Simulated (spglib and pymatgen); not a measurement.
Space group P6₃/mmc (No. 194); a = b = 9.286 Å, c = 3.743 Å, α = β = 90.00°, γ = 120.00°

| atom | site | symmetry | x | y | z |
|---|---|---|---|---|---|
| Pm | 2d | -6m2 | 0.6667 | 0.3333 | 0.2500 |
| Cl | 6h | mm2 | 0.2090 | 0.4180 | 0.2500 |

**Question.** Describe the stacking of atomic layers parallel to (110) and the surface mesh of an ideal cut.

**Answer.** Surface mesh 3.743 Å × 16.083 Å, angle 90.0°, area 60.20 Å². The stacking repeats (up to a lateral shift) every 4.643 Å. Layers (atoms within 0.1 Å grouped), per mesh:

| layer | height (Å) | atoms | formal charge | gap to next (Å) |
|---|---|---|---|---|
| 1 | 0.00 | Cl2 | -2 | 1.18 |
| 2 | 1.18 | Cl2 | -2 | 1.73 |
| 3 | 2.91 | Cl2 Pm2 | +4 | 1.73 |

With formal charges Pm +3, Cl -1: the layers are charged, but a repeat unit that starts at layer 2 has no dipole, Tasker type II (non-polar for that cut).

The structure is the DFT-relaxed one (GGA, GGA+U or r2SCAN) of Materials Project entry mp-863658. By spglib and pymatgen, symprec 0.01 Å.
